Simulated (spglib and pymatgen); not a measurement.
Simulated powder pattern, Cu Kα, λ = 1.54184 Å (kinematic, ideal powder, no thermal factors, no anomalous dispersion; the 14 strongest lines at most, above 1 %, up to 2θ = 90°):

```json
[
 {"2θ (°)": "18.90", "I/Imax (%)": "7.9"},
 {"2θ (°)": "29.40", "I/Imax (%)": "31"},
 {"2θ (°)": "35.74", "I/Imax (%)": "15"},
 {"2θ (°)": "36.05", "I/Imax (%)": "100"},
 {"2θ (°)": "38.34", "I/Imax (%)": "55"},
 {"2θ (°)": "45.27", "I/Imax (%)": "6.4"},
 {"2θ (°)": "53.42", "I/Imax (%)": "18"},
 {"2θ (°)": "55.34", "I/Imax (%)": "19"},
 {"2θ (°)": "63.29", "I/Imax (%)": "7.2"},
 {"2θ (°)": "63.90", "I/Imax (%)": "6.6"},
 {"2θ (°)": "67.64", "I/Imax (%)": "8.8"},
 {"2θ (°)": "67.84", "I/Imax (%)": "30"},
 {"2θ (°)": "68.35", "I/Imax (%)": "11"},
 {"2θ (°)": "82.10", "I/Imax (%)": "5.8"}
]
```

Q: Pick the candidate that matches the pattern.
A) CeIn5Rh, P4/mmm (No. 123), a = b = 4.6955 Å, c = 7.5362 Å, α = β = γ = 90.00°
B) In2Rh3S2, R-3m, hexagonal axes (No. 166), a = b = 5.6404 Å, c = 13.6099 Å, α = β = 90.00°, γ = 120.00°
C) ErIn5Rh, P4/mmm (No. 123), a = b = 4.6238 Å, c = 7.3971 Å, α = β = γ = 90.00°
D) Ce2InRh2, P4/mbm (No. 127), a = b = 7.6333 Å, c = 3.7028 Å, α = β = γ = 90.00°

A: A, CeIn5Rh, P4/mmm (No. 123), a = b = 4.6955 Å, c = 7.5362 Å, α = β = γ = 90.00°

Other candidates: In2Rh3S2, DFT-relaxed, Materials Project mp-1077883; Ce2InRh2, DFT-relaxed, Materials Project mp-1205710; ErIn5Rh, DFT-relaxed, Materials Project mp-1206255.

Structure: Materials Project mp-20294, relaxed with DFT. Analysis: spglib and pymatgen, 0.01 Å.
